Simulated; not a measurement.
DFT, PBE, plane waves, the program's default PAW files, spin-polarised: Ni(111) slab of 6 layers, 1x1, O adatom, atoms displaced (Ni6O), unrelaxed, 7 atoms, spin-polarised from a ferromagnetic start (1 μB on Ni). Basis and mesh were picked for this test and aren't claimed converged.

```json
{
  "cell": "2.49, 2.49, 31.77 Å; 90, 90, 60°",
  "distance_to_the_nearest_atom": "2.02 to 2.47 Å",
  "task": "single point",
  "k mesh": "10×10×1",
  "hamiltonian.xc": "pbe",
  "kind_of_files": "paw",
  "scf.occupations.method": "fermi_dirac",
  "scf.occupations.width": "0.1 eV",
  "output.forces": "true",
  "magnetization.spin_polarized": "true",
  "binding of workers (--pin)": "off",
  "k-point pools (--kpoint-pools)": "1",
  "memory maximum (--max-ram)": "8GiB",
  "accuracy": "medium (default)",
  "basis.precision": "auto (default)",
  "basis.xc_grid": "2 (default)",
  "scf.eigensolver.kind": "auto (default)",
  "scf.convergence.dr2_threshold": "1e-07 (default)",
  "scf.lower_state_search": "light (default)",
  "k-points after symmetry (for each spin)": "52",
  "bands_at_the_start": "72",
  "electrons": "114",
  "plane waves at Γ": "3233",
  "cutoff (eV)": "420",
  "FFT grid": "18×18×216",
  "symmetry_operations": "1"
}
```

Settings of this run: scf.mixing.algorithm = broyden, scf.mixing.preconditioner = kerker; 4 threads.

| iteration | dr2 (eV) | Hψ |
|---|---|---|
| 1 | 4.63e1 | 37272 |
| 2 | 4.30e1 | 15149 |
| 3 | 5.11e0 | 10862 |
| 4 | 4.93e0 | 7956 |
| 5 | 1.74e0 | 12730 |
| 6 | 9.46e-1 | 13168 |
| 7 | 7.37e-1 | 12021 |
| 8 | 7.35e-1 | 7984 |
| 9 | 2.76e-1 | 8891 |
| 10 | 2.18e-1 | 9649 |
| 11 | 2.25e-1 | 8154 |
| 12 | 2.18e-1 | 12057 |
| 13 | 1.71e-1 | 8227 |
| 14 | 1.51e-1 | 8180 |
| … | … | … |
| 35 | 1.00e-2 | 7662 |
| 36 | 9.62e-3 | 7549 |
| 37 | 9.87e-3 | 7617 |
| 38 | 8.74e-3 | 7892 |
| 39 | 8.28e-3 | 7758 |
| 40 | 7.03e-3 | 7868 |
| 41 | 6.48e-3 | 7803 |
| 42 | 5.83e-3 | 9494 |
| … | … | … |
| 62 | 1.91e-3 | 7898 |
| 63 | 1.85e-3 | 7779 |
| 64 | 1.86e-3 | 17357 |
| 65 | 8.14e-4 | 58906 |
| 66 | 5.88e-5 | 30201 |
| 67 | 5.72e-7 | 17957 |
| 68 | 8.59e-9 | 24668 |
| 69 | 8.59e-9 | 25891 |

It converged after 69 SCF iterations.

Task: The cycle is slow. Which setting should be changed?

Result: This is not unique; one that fits is scf.mixing.preconditioner = auto (default) (22 SCF iterations), all else kept. The other changes of this size gave: scf.mixing.preconditioner = none (39); scf.mixing.algorithm = auto (default) (66). In that run the program took: scf.mixing.preconditioner LDOS, scf.eigensolver.kind band_cg, --slots 4. The change moves the result by: energy under 0.001 meV/atom, forces (largest component) 0.021 meV/Å, magnetization under 0.001 μB/atom, absolute magnetization under 0.001 μB/atom. Counts are of single runs.

Keys are those of the program.
